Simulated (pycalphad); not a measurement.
An equivalent pycalphad script:

```python
from pycalphad import Database, equilibrium, calculate, variables as v
import numpy as np
db = Database('COST507.tdb')
comps = ['SN', 'AL', 'VA']
phases = ['BCT_A5', 'FCC_A1', 'LIQUID']
eq = equilibrium(db, comps, phases, {v.X('AL'): 0.0039, v.T: np.arange(650, 299, -10), v.P: 101325, v.N: 1}, output=['HM', 'SM'])
```

CALPHAD calculation (pycalphad, COST 507 light-alloy database (1999)), 1 atm. These are 1990s assessments: newer ones move some temperatures and phases. Amounts are mole fractions of atoms.

Results at three of the temperatures:

```
T = 600.00 K, P = 101325 Pa, N = 1 mol of atoms
G = -35385 J/mol, H = 15834 J/mol, S = 85.37 J/(mol K)  (SER reference)
chemical potentials (J/mol): Sn -35397, Al -32498
phase             fraction      x(Sn)      x(Al)
LIQUID              1.0000     0.9961     0.0039
```

```
T = 510.00 K, P = 101325 Pa, N = 1 mol of atoms
G = -27909 J/mol, H = 13213 J/mol, S = 80.63 J/(mol K)  (SER reference)
chemical potentials (J/mol): Sn -27928, Al -22897
phase             fraction      x(Sn)      x(Al)
LIQUID              1.0000     0.9961     0.0039
```

```
T = 300.00 K, P = 101325 Pa, N = 1 mol of atoms
G = -15328 J/mol, H = 54 J/mol, S = 51.27 J/(mol K)  (SER reference)
chemical potentials (J/mol): Sn -15355, Al -8490
phase             fraction      x(Sn)      x(Al)
BCT_A5              0.9963     0.9998   0.000191
FCC_A1              0.0037   1.08e-08     1.0000
```

Changes of the phase set, refined by bisection:

```csv
T (°C),phases above,phases below
231.4,liquid,bct (Sn) + liquid
230.9,bct (Sn) + liquid,bct (Sn)
160.4,bct (Sn),bct (Sn) + fcc
```

FCC_A1 is fcc; BCT_A5 is bct (Sn).
